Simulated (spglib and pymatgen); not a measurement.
Space group Fm-3m (No. 225); a = 8.687 Å, b = 8.687 Å, c = 8.687 Å, α = 90.00°, β = 90.00°, γ = 90.00°

```
atom  site  symmetry       x       y       z
----  ----  --------  ------  ------  ------
Ba      8c      -43m  0.2500  0.2500  0.2500
Ta      4b      m-3m  0.5000  0.5000  0.5000
Bi      4a      m-3m  0.0000  0.0000  0.0000
O      24e      4m.m  0.0000  0.0000  0.2692
```

**Question.** With the formal charges Ba +2, Ta +5, Bi +3, O -2, give the electrostatic site potentials and the Ewald energy per formula unit.

**Answer.** Ewald energy -344.44 eV per Ba2TaBiO6 (-33234 kJ/mol). Potentials: Ba (8c) -17.79 V, Ta (4b) -52.11 V, Bi (4a) -30.97 V, O (24e) 22.02 V (zero of potential: the cell average). This is the point-charge term alone, without repulsion, polarisation or covalency.

The structure is the DFT-relaxed one (GGA, GGA+U or r2SCAN) of Materials Project entry mp-552200. Worked out with spglib and pymatgen to 0.01 Å.
